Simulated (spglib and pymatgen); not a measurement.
**KSr$_{2}$Br$_{5}$ in P2₁/c**

Space group P2₁/c (No. 14); a = 9.3196 Å, b = 8.3515 Å, c = 13.4212 Å, α = 90.00°, β = 90.08°, γ = 90.00°

```json
[
 {"atom": "K", "site": "4e", "symmetry": "1", "x": "0.4942", "y": "0.4633", "z": "0.1716"},
 {"atom": "Sr", "site": "4e", "symmetry": "1", "x": "0.0013", "y": "0.9775", "z": "0.3219"},
 {"atom": "Sr", "site": "4e", "symmetry": "1", "x": "0.2508", "y": "0.9305", "z": "0.0060"},
 {"atom": "Br", "site": "4e", "symmetry": "1", "x": "0.4629", "y": "0.3322", "z": "0.4073"},
 {"atom": "Br", "site": "4e", "symmetry": "1", "x": "0.2203", "y": "0.1696", "z": "0.1831"},
 {"atom": "Br", "site": "4e", "symmetry": "1", "x": "0.7684", "y": "0.1938", "z": "0.2157"},
 {"atom": "Br", "site": "4e", "symmetry": "1", "x": "0.2211", "y": "0.5436", "z": "0.0029"},
 {"atom": "Br", "site": "4e", "symmetry": "1", "x": "0.0393", "y": "0.3390", "z": "0.3998"}
]
```

Question: Expand the sites to the full conventional cell.

Answer: 32 atoms, in fractional coordinates:

| atom | x | y | z |
|---|---|---|---|
| K | 0.4942 | 0.0367 | 0.6716 |
| K | 0.4942 | 0.4633 | 0.1716 |
| K | 0.5058 | 0.5367 | 0.8284 |
| K | 0.5058 | 0.9633 | 0.3284 |
| Sr | 0.0013 | 0.5225 | 0.8219 |
| Sr | 0.0013 | 0.9775 | 0.3219 |
| Sr | 0.9987 | 0.0225 | 0.6781 |
| Sr | 0.9987 | 0.4775 | 0.1781 |
| Sr | 0.2508 | 0.5695 | 0.5060 |
| Sr | 0.2508 | 0.9305 | 0.0060 |
| Sr | 0.7492 | 0.0695 | 0.9940 |
| Sr | 0.7492 | 0.4305 | 0.4940 |
| Br | 0.4629 | 0.1678 | 0.9073 |
| Br | 0.4629 | 0.3322 | 0.4073 |
| Br | 0.5371 | 0.6678 | 0.5927 |
| Br | 0.5371 | 0.8322 | 0.0927 |
| Br | 0.2203 | 0.1696 | 0.1831 |
| Br | 0.2203 | 0.3304 | 0.6831 |
| Br | 0.7797 | 0.6696 | 0.3169 |
| Br | 0.7797 | 0.8304 | 0.8169 |
| Br | 0.2316 | 0.6938 | 0.2843 |
| Br | 0.2316 | 0.8062 | 0.7843 |
| Br | 0.7684 | 0.1938 | 0.2157 |
| Br | 0.7684 | 0.3062 | 0.7157 |
| Br | 0.2211 | 0.5436 | 0.0029 |
| Br | 0.2211 | 0.9564 | 0.5029 |
| Br | 0.7789 | 0.0436 | 0.4971 |
| Br | 0.7789 | 0.4564 | 0.9971 |
| Br | 0.0393 | 0.1610 | 0.8998 |
| Br | 0.0393 | 0.3390 | 0.3998 |
| Br | 0.9607 | 0.6610 | 0.6002 |
| Br | 0.9607 | 0.8390 | 0.1002 |

Structure: Materials Project mp-1211375, relaxed with DFT. By spglib and pymatgen, symprec 0.01 Å.
